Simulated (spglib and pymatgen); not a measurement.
Space group P-1 (No. 2); a = 6.581 Å, b = 6.680 Å, c = 6.939 Å, α = 89.27°, β = 87.99°, γ = 78.77°

```tsv
atom	site	symmetry	x	y	z
Na	2i	1	0.2314	0.1962	0.5346
Ho	2i	1	0.7894	0.3002	0.0542
Cl	2i	1	0.6100	0.2073	0.3670
Cl	2i	1	0.0982	0.0018	0.2060
Cl	2i	1	0.0474	0.5022	0.2439
Cl	2i	1	0.5659	0.6876	0.1198
```

How many optical modes are there at Γ, of which symmetry, and which show in IR and Raman spectra?

Point group -1, 12 atoms in the primitive cell, 36 modes. Γ = 18Ag + 18Au. Acoustic: 3Au. IR active: 15Au. Raman active: 18Ag. Silent: none. (Labels as in phonopy's character tables, standard setting.)

State what symmetry allows for the dielectric, piezoelectric and elastic tensors.


| Item | Value |
|---|---|
| Point group | -1 |
| Centre of inversion | yes |
| Chiral (Sohncke) group | no |
| Spontaneous polarisation | forbidden |
| Dielectric tensor | 6 independent; non-zero ε11, ε22, ε33, ε23, ε13, ε12 |
| Piezoelectric tensor | all zero |
| Elastic tensor | 21 independent; non-zero C11, C12, C13, C14, C15, C16, C22, C23, C24, C25, C26, C33, C34, C35, C36, C44, C45, C46, C55, C56, C66 |

(Cartesian frame: a along x, b in the xy plane; Voigt indices.)

Coordinates from mp-1209968 of the Materials Project (computed, not measured). Worked out with spglib and pymatgen to 0.01 Å.
